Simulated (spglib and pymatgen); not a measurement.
Simulated powder pattern, Co Kα, λ = 1.79026 Å (kinematic, ideal powder, no thermal factors, no anomalous dispersion; the 14 strongest lines at most, above 1 %, up to 2θ = 90°):

| 2θ (°) | I/Imax (%) |
|---|---|
| 35.58 | 23 |
| 43.55 | 49 |
| 43.63 | 100 |
| 44.44 | 19 |
| 44.47 | 27 |
| 48.55 | 14 |
| 48.96 | 84 |
| 49.18 | 41 |
| 67.76 | 15 |
| 68.27 | 14 |
| 76.08 | 14 |
| 87.78 | 18 |
| 87.94 | 17 |
| 88.22 | 17 |

To which candidate does the pattern belong?
A. Ho2(Ga3Rh)3, Cmcm (No. 63), a = 12.9063 Å, b = 7.4928 Å, c = 9.4630 Å, α = β = γ = 90.00°
B. Ho2Ge5Rh3, C2/c (No. 15), a = 11.3250 Å, b = 12.0468 Å, c = 5.8476 Å, α = γ = 90.00°, β = 118.43°
C. HoRhO3, Pnma (No. 62), a = 5.7395 Å, b = 7.5504 Å, c = 5.2025 Å, α = β = γ = 90.00°

A, Ho2(Ga3Rh)3, Cmcm (No. 63), a = 12.9063 Å, b = 7.4928 Å, c = 9.4630 Å, α = β = γ = 90.00°

Other candidates: Ho2Ge5Rh3, DFT-relaxed, Materials Project mp-17534; HoRhO3, DFT-relaxed, Materials Project mp-1212108.

The structure is the DFT-relaxed one (GGA, GGA+U or r2SCAN) of Materials Project entry mp-1212406. Analysis: spglib and pymatgen, 0.01 Å.
